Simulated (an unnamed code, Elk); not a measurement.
## Bonding as seen by X-rays: Al3In

Structure refinements treat a crystal as free atoms side by side. For a made-up structure of Al3In (cell and positions from a PBE relaxation) the runs below show what the calculated density changes in F(hkl).

Program: Elk 11.2.3 (patched build). Level of theory: DFT, PBE, all-electron APW+lo, Dirac cores, scalar-relativistic bands, static density, no spin. Results are calculated unless marked as measured.

This account leaves out most program logs.

The structure was built from a prototype and need not be the compound's stable phase.

**1. Starting point**

The structure is orthorhombic, space group Pmm2 (No. 25). The conventional cell has a = 3.029 Å, b = 4.970 Å, c = 5.177 Å, α = 90.00°, β = 90.00°, γ = 90.00°. In has 10 Al at 2.99 to 3.07 Å and 2 In at 3.03 Å nearest. Nearest to Al lie 10 Al at 2.86 to 3.14 Å and 2 In at 3.06 Å. Nearest to Al lie 8 Al at 2.86 to 3.14 Å and 4 In at 3.07 Å. Nearest to Al lie 8 Al at 2.97 to 3.03 Å and 4 In at 2.99 to 3.01 Å. Farther neighbours are not listed.

**2. Ground state and structure factors**

An all-electron density is needed, since X-rays see the cores too. Task 0 finds the density and task 195 Fourier-transforms it; tshift is off so that phases refer to the origin typed.

elk.in reads:

```
tasks
  0
  195

xctype
  20

spinpol
  .false.

rgkmax
  7.0

gmaxvr
  14.0

lmaxo
  7

lmaxapw
  8

swidth
  0.002

tshift
  .false.

ramdisk
  .false.

hmaxvr
  5.5

maxscl
  120

epspot
  1e-06

sppath
  './'

avec
  5.72319924451 0.00000000000 0.00000000000
  0.00000000000 9.39147403736 0.00000000000
  0.00000000000 0.00000000000 9.78395828284

atoms
  2
  'In.in'
  1
  0.0000000000 0.5000000000 0.1625796907   0.000000 0.000000 0.000000
  'Al.in'
  3
  0.0000000000 0.0000000000 0.8188848663   0.000000 0.000000 0.000000
  0.5000000000 0.0000000000 0.3495584869   0.000000 0.000000 0.000000
  0.5000000000 0.5000000000 0.6640769562   0.000000 0.000000 0.000000

ngridk
  7 5 5
```

Started as:

```sh
OMP_NUM_THREADS=4 elk
```

It took 56 s on 4 threads of Arm Neoverse N1, shared host; peak memory 0.16 GiB.

SFACRHO.OUT:

```text

h k l indices transformed by vhmat matrix:
   1.000000000       0.000000000       0.000000000    
   0.000000000       1.000000000       0.000000000    
   0.000000000       0.000000000       1.000000000    

      h      k      l  multipl.   |H|            Re(F)            Im(F)           |F|

      0      0      0      1   0.0000000       87.999999      0.20703018E-16   87.999999    
      0      0      1      1  0.64219257       16.100553       28.118230       32.401584    
      0      0     -1      1  0.64219257       16.100553      -28.118230       32.401584    
      0      1      0      2  0.66903079      -34.228253     -0.17208069E-13   34.228253    
      0      1      1      2  0.92736913      -18.992906      -29.020836       34.683417    
      0     -1     -1      2  0.92736913      -18.992906       29.020836       34.683417    
      1      0      0      2   1.0978449       31.908275      0.21677854E-14   31.908275    
     -1      0     -1      2   1.2718785       34.978434      -26.234143       43.723233    
     -1      0      1      2   1.2718785       34.978434       26.234143       43.723233    
      0      0      2      1   1.2843851      -31.376105       27.969417       42.032705    
      0      0     -2      1   1.2843851      -31.376105      -27.969417       42.032705    
     -1      1      0      4   1.2856382      -30.745295     -0.10056835E-13   30.745295    
      0     -2      0      2   1.3380616       66.700938     -0.31003322E-13   66.700938    
     -1      1     -1      4   1.4371072      -15.822713       55.678498       57.883101    
      1      1      1      4   1.4371072      -15.822713      -55.678498       57.883101    
      0     -1     -2      2   1.4481876       13.197960       57.116619       58.621620    
      0     -1      2      2   1.4481876       13.197960      -57.116619       58.621620    
      0      2     -1      2   1.4841900       13.989588      -24.241739       27.988756
```

Elk indexes on the primitive cell of elk.in and gives |H| = 4π sin θ/λ in inverse bohr. Below, one row stands for each form hkl of the conventional cell (m members, Friedel mates merged), F is for one primitive cell and the density is static (no thermal factor). Free-atom factors are Waasmaier and Kirfel's, and R is Σm||F|−|F'||/Σm|F|.

```tsv
hkl	m	sin θ/λ (Å⁻¹)	abs F, DFT	neutral atoms	diff.	abs of complex diff.
001	2	0.097	32.402	32.502	-0.101	0.105
010	2	0.101	34.228	34.285	-0.056	0.056
011	4	0.140	34.683	34.706	-0.023	0.028
100	2	0.165	31.908	31.944	-0.036	0.036
101	4	0.191	43.723	43.818	-0.095	0.111
002	2	0.193	42.033	42.135	-0.103	0.130
110	4	0.193	30.745	30.768	-0.022	0.022
020	2	0.201	66.701	66.992	-0.291	0.291
111	8	0.216	57.883	58.180	-0.297	0.307
012	4	0.218	58.622	58.938	-0.316	0.325
021	4	0.223	27.989	27.991	-0.002	0.006
102	4	0.254	30.805	30.859	-0.054	0.054
120	4	0.260	27.857	27.862	-0.006	0.006
112	8	0.273	24.764	24.767	-0.003	0.012
121	8	0.278	38.342	38.441	-0.100	0.112
022	4	0.279	36.916	37.002	-0.085	0.098
003	2	0.290	27.438	27.457	-0.019	0.023
030	2	0.302	26.091	26.110	-0.019	0.019
```

**3. The highest occupied states alone**

An energy window below the Fermi level keeps the highest occupied states, to see at which angles they scatter; shallow core shells can lie inside it and anion s states outside. No new self-consistency is needed.

Changes to elk.in since step 2:

```diff
@@ -1,3 +1,2 @@
 tasks
-  0
   195
@@ -40,2 +39,5 @@
 
+wsfac
+  -0.120970 0.546520
+
 sppath
```

Started as:

```sh
OMP_NUM_THREADS=4 elk
```

The job ended after 11 s (4 threads; peak memory 0.16 GiB).

States within 10 eV below the Fermi level hold 11.87 electrons; any levels below the window count with the cores, and a count that is not whole means the window cuts a band. Their amplitudes can exceed the total, where window and core parts have opposite phase:

```tsv
hkl	sin θ/λ (Å⁻¹)	abs F, window	abs F, all
001	0.097	0.435	32.402
010	0.101	0.110	34.228
011	0.140	0.128	34.683
100	0.165	0.031	31.908
101	0.191	0.375	43.723
002	0.193	0.294	42.033
110	0.193	0.004	30.745
020	0.201	0.396	66.701
111	0.216	0.036	57.883
012	0.218	0.017	58.622
```

**4. Another functional**

The difference from free atoms is small, so it is set against the change that LDA (Perdew-Wang) makes.

Changes to elk.in since step 3:

```diff
@@ -1,2 +1,3 @@
 tasks
+  0
   195
@@ -4,3 +5,3 @@
 xctype
-  20
+  3
 
@@ -39,5 +40,2 @@
 
-wsfac
-  -0.120970 0.546520
-
 sppath
```

Started as:

```sh
OMP_NUM_THREADS=4 elk
```

Wall time 39 s (4 threads); peak memory 0.16 GiB; 2.2 min of CPU time.

Against the first run R = 0.06 %; the largest change is -0.058 at 200.

**5. A coarser k-mesh**

About half the k-points along each axis test the sampling.

Changes to elk.in since step 4:

```diff
@@ -5,3 +5,3 @@
 xctype
-  3
+  20
 
@@ -60,2 +60,2 @@
 ngridk
-  7 5 5
+  4 2 2
```

Started as:

```sh
OMP_NUM_THREADS=4 elk
```

Wall time 25 s (4 threads); peak memory 0.17 GiB; 55 s of CPU time.

Against the first run R = 0.00 %; the largest change is -0.033 at 020.

**6. Basis size**

A smaller basis shows how fast F responds to it; the change is likely larger than the basis error of the first run, but doesn't show convergence.

Changes to elk.in since step 5:

```diff
@@ -11,3 +11,3 @@
 rgkmax
-  7.0
+  5.5
 
@@ -60,2 +60,2 @@
 ngridk
-  4 2 2
+  7 5 5
```

Started as:

```sh
OMP_NUM_THREADS=4 elk
```

The job ended after 41 s (4 threads; peak memory 0.16 GiB).

Against the first run R = 0.01 %; the largest change is +0.019 at 220.

**7. Settings against the effect**

```tsv
run	R against the first run (%)	R against neutral atoms, low angle (%)	wall time
PBE, rgkmax 7	0.00	0.26	56 s
LDA (Perdew-Wang)	0.06	0.28	39 s
k-mesh 4×2×2	0.00	0.26	25 s
rgkmax 5.5	0.01	0.26	41 s
```

**8. Results**

```yaml
r_against_neutral_atoms_sin_theta_lambda_0p3_a_minus1: 0.26 %
r_against_neutral_atoms_0p3_to_0p69_a_minus1: 0.10 %
```

In words: Independent neutral atoms miss the calculated amplitudes by R = 0.26 % below 0.3 Å⁻¹ and 0.10 % from there to 0.69 Å⁻¹; by shells, 0.15 % below 0.15 Å⁻¹ (3 forms), 0.28 % 0.15 to 0.3 (14 forms), 0.06 % 0.3 to 0.45 (35 forms), 0.12 % above 0.45 (97 forms). Bonding, aspherical density and the tables' own atoms all enter these figures, and the runs don't part them. The largest change of an amplitude is -0.32 electrons, at 012. The window's part falls from 11.9 electrons at the origin to at most 0.22 between 0.45 and 0.69 Å⁻¹. Below 0.3 Å⁻¹ the changes that finished (LDA (Perdew-Wang), k-mesh 4×2×2 and rgkmax 5.5) move F by R = 0.04 % at most, against the 0.26 % that separates it from free atoms. Part of the difference isn't bonding: the tables are fits to free atoms and ions calculated by other methods than this functional. Thermal motion, anomalous dispersion and extinction are left out.

[Logs are printed without paths, hosts, clocks, repeated set-up lines and the standing remarks that a program may print on its own settings, such as how far it seeks lower states.]

[Hosts, paths, dates, database ids (printed as entryN), source tags and the programs' standing remarks are cut or masked in the printed files.]
